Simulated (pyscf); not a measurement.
F–C(F)(F)–Cl + Cl atom (Cl•) → F–C(F)(Cl)–Cl + F atom (F•) (substitution at C; doublet surface; C–F broken, C–Cl formed). Single points on ωB97X-D3(BJ)/def2-SVP structures (PySCF, gas phase). Energies in eV from the separated reactants.

```csv
level,barrier,reaction energy
ωB97X-D3(BJ)/def2-TZVP,3.59,+1.76
PBE/def2-TZVP,?,?
B3LYP-D3(BJ)/def2-TZVP,3.04,+1.83
PBE0-D3(BJ)/def2-TZVP,3.15,+1.75
ωB97M-D3(BJ)/def2-TZVP,?,+1.81
HF/def2-TZVP,5.74,+1.52
```

Q: Some entries are withheld; supply them.

A: 
- PBE/def2-TZVP, barrier: 2.34
- PBE/def2-TZVP, reaction energy: +1.88
- ωB97M-D3(BJ)/def2-TZVP, barrier: 3.56

The functionals in the table span 1.25 eV in this barrier, from PBE to ωB97X-D3(BJ). On the product side the descent ends in what is likely a three-electron adduct, which functionals tend to overbind, 0.18 eV under the separated species and 2.01 eV under the saddle at ωB97X-D3(BJ)/def2-TZVP. One saddle was located; it need not be the lowest between these sides. The angle at the attacked C is 160°. Left out: the spin-orbit lowering of Cl, F.
